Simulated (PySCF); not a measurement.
Gas-phase reaction: AlH₃ + 3 NH → AlH₃.NH₃ + N₂

Energies from PySCF, thermal terms from the rigid-rotor harmonic-oscillator model, ideal gas at 1 bar. † marks an energy on the PBE0/def2-TZVP geometry and frequencies; other levels use their own. 6-31G* has spherical d functions here. Open shells (unrestricted): NH (multiplicity 3); the rest are closed-shell singlets. B3LYP is the form with VWN-RPA correlation. Adducts (AlH₃.NH₃) have no counterpoise correction, and HF, PBE, BLYP, B3LYP and PBE0 lack dispersion. AlH₃, AlH₃.NH₃: computed as isolated molecules; such fragments, hydroxides, amides, oligomers or adducts are transient or little studied in the gas. The harmonic model lacks anharmonicity and excited electronic states, which grow with temperature; levels with a mode under 35 cm⁻¹ are left out.

| level | ΔE electronic, kJ | ΔH°(298 K), kJ | ΔS°(298 K), J/K | ΔG°(800 K), kJ |
|---|---|---|---|---|
| B3LYP/6-31G* | -1224 | -1173 | -289 | -938 |
| BLYP/def2-TZVP† | -1249 | -1199 | -289 | -964 |
| HF/def2-TZVP† | -795 | -745 | -289 | -510 |
| PBE0/def2-QZVP† | -1234 | -1184 | -289 | -949 |
| PBE0/def2-TZVP | -1235 | -1186 | -289 | -951 |
| r2SCAN/def2-TZVP† | -1227 | -1177 | -289 | -942 |
| LDA/def2-TZVP† | -1485 | -1435 | -289 | -1200 |
ΔH° is lowest at LDA/def2-TZVP† and highest at HF/def2-TZVP†. No reference value is set beside these.
